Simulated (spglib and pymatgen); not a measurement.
## Rb(PIr)2: one structure

```yaml
crystal:
  lattice:
    - [-1.97122, 1.97122, 6.86113]
    - [1.97122, -1.97122, 6.86113]
    - [1.97122, 1.97122, -6.86113]
  atoms:
    - { symbol: Rb, position: [0.00000, 0.00000, 0.00000] }
    - { symbol: P, position: [0.34264, 0.34264, 0.00000] }
    - { symbol: P, position: [0.65736, 0.65736, 0.00000] }
    - { symbol: Ir, position: [0.75000, 0.25000, 0.50000] }
    - { symbol: Ir, position: [0.25000, 0.75000, 0.50000] }
```

Problem. Compute the reciprocal basis b1, b2, b3 (a_i·b_j = 2π δ_ij).

Solution. rows in 1/Å:
```
0.0000  1.5937  0.4579
1.5937  0.0000  0.4579
1.5937  1.5937  0.0000
```

Zone volume 2.326 Å⁻³.

Problem. Reduce the Γ-centred 16×16×16 Monkhorst–Pack mesh by symmetry and time reversal: how many points are left?

Solution. 349 of 4096.

Problem. Which high-symmetry points and path would a band plot use?

Solution. One answer among several that fit: the path of Hinuma et al. (seekpath, lattice type tI2): Γ–X, X–P, P–N, N–Γ, Γ–M, M–S, S_0–Γ, X–R, G–M.

```json
[
 {"point": "Γ", "k1": "0.0000", "k2": "0.0000", "k3": "0.0000"},
 {"point": "X", "k1": "0.0000", "k2": "0.0000", "k3": "0.5000"},
 {"point": "P", "k1": "0.2500", "k2": "0.2500", "k3": "0.2500"},
 {"point": "N", "k1": "0.0000", "k2": "0.5000", "k3": "0.0000"},
 {"point": "M", "k1": "0.5000", "k2": "0.5000", "k3": "-0.5000"},
 {"point": "S", "k1": "0.2706", "k2": "0.7294", "k3": "-0.2706"},
 {"point": "S_0", "k1": "-0.2706", "k2": "0.2706", "k3": "0.2706"},
 {"point": "R", "k1": "-0.0413", "k2": "0.0413", "k3": "0.5000"},
 {"point": "G", "k1": "0.5000", "k2": "0.5000", "k3": "-0.0413"}
]
```

Structure: Materials Project mp-1206529, relaxed with DFT. Analysis: spglib and pymatgen, 0.01 Å.
